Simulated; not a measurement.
## Whose spectrum is this?

Method: LDA, independent particles, without spin-orbit coupling, line width 0.05 eV (Gaussian); metals get a typed carrier damping. The response is along the first axis of the cell.

```csv
E (eV),absorbance (%)
0.00,0.00
0.25,0.00
0.50,0.00
0.75,0.00
1.00,0.00
1.25,0.00
1.50,0.00
1.75,0.00
2.00,0.00
2.25,0.00
2.50,0.01
2.75,0.82
3.00,0.73
3.25,0.69
3.50,0.70
3.75,2.88
4.00,3.28
4.25,4.22
4.50,4.22
4.75,7.18
5.00,6.65
5.25,7.91
5.50,16.86
5.75,9.07
6.00,9.21
6.25,10.65
6.50,8.82
6.75,6.09
7.00,9.44
7.25,8.69
7.50,8.39
7.75,6.99
8.00,6.78
8.25,8.59
8.50,9.21
8.75,7.91
9.00,6.88
9.25,7.39
9.50,9.29
9.75,5.27
10.00,10.11
10.25,9.22
10.50,7.84
10.75,9.61
11.00,6.71
11.25,6.01
11.50,6.06
11.75,6.21
12.00,6.35
```

**Question.** All candidates were run at this level. Which one is shown?
A. WS2 sheet (P-6m2)
B. TaSF3 sheet (Pmmm)
C. CdHSCl sheet (P3m1)

**Answer.** C. CdHSCl sheet (P3m1): least direct gap 2.58 eV, static polarisability 1.76 Å, strongest peak along the first axis at 5.51 eV. The others: TaSF3 sheet (Pmmm), least direct gap 0.35 eV, static polarisability 1.24 Å, strongest peak along the first axis at 8.36 eV; WS2 sheet (P-6m2), least direct gap 1.79 eV, static polarisability 6.75 Å, strongest peak along the first axis at 3.05 eV.

Note: cells built here by substitution need not match a known phase.

Wall times in the study that this comes from, which may hold more runs than are used here (cutoff 420 eV), on shared hosts:

| run | level | formula | atoms | k-mesh | dense mesh | hardware | wall time |
| --- | --- | --- | --- | --- | --- | --- | --- |
| cell relaxation | PBE | CdHSCl | 4 | 8×8×1 | – | 4 threads of AMD EPYC 7R43 (Zen 3) | 59 s |
| SCF and bands | PBE | CdHSCl | 4 | 8×8×1 | – | 4 threads of AMD EPYC 7R43 (Zen 3) | 31 s |
| SCF and optical response | LDA | CdHSCl | 4 | 8×8×1 | 13×13×1 | 4 threads of AMD EPYC 7R43 (Zen 3) | 2.6 min |
| cell relaxation | PBE | TaSF3 | 5 | 9×9×1 | – | 4 threads of Intel Xeon 6975P-C (Granite Rapids) | 42 s |
| SCF and bands | PBE | TaSF3 | 5 | 9×9×1 | – | 4 threads of Intel Xeon 6975P-C (Granite Rapids) | 5.8 s |
| SCF and optical response | LDA | TaSF3 | 5 | 9×9×1 | 12×12×1 | 4 threads of Intel Xeon 6975P-C (Granite Rapids) | 45 s |
| cell relaxation | PBE | WS2 | 3 | 9×9×1 | – | 4 threads of Arm Neoverse V2 | 8.1 s |
| SCF and bands | PBE | WS2 | 3 | 10×10×1 | – | 4 threads of Arm Neoverse V2 | 3.8 s |
| SCF and optical response | LDA | WS2 | 3 | 10×10×1 | 18×18×1 | 4 threads of Arm Neoverse V2 | 31 s |

[Logs are printed without paths, hosts, clocks, repeated set-up lines and the standing remarks that a program may print on its own settings, such as how far it seeks lower states.]
